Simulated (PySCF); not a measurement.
Gas-phase reaction: GeCl3 + ClO = GeCl4 + O

Computed with PySCF and rigid-rotor harmonic-oscillator thermochemistry at 1 bar. † marks an energy on the PBE0/def2-TZVP geometry and frequencies; other levels use their own. Open shells (unrestricted): GeCl3 (multiplicity 2), ClO (multiplicity 2), O (multiplicity 3); the rest are closed-shell singlets. Spin-orbit splitting is ignored; it lowers the true energy and changes the entropy of ClO, O. Ge: all electrons, no relativistic terms. GeCl3: computed as isolated molecules; such fragments, hydroxides, amides, oligomers or adducts are transient or little studied in the gas.

| level | ΔH°(298 K), kJ |
|---|---|
| PBE/def2-SVP | -55 |
| PBE/def2-TZVP† | -29 |
| PBE0/def2-QZVP† | [?] |
| PBE0/def2-TZVP | [?] |
| ωB97X-V/def2-TZVP† | -114 |

Task: Some entries are withheld; supply them.

Result: 
- PBE0/def2-QZVP†, ΔH°(298 K), kJ: -89
- PBE0/def2-TZVP, ΔH°(298 K), kJ: -94
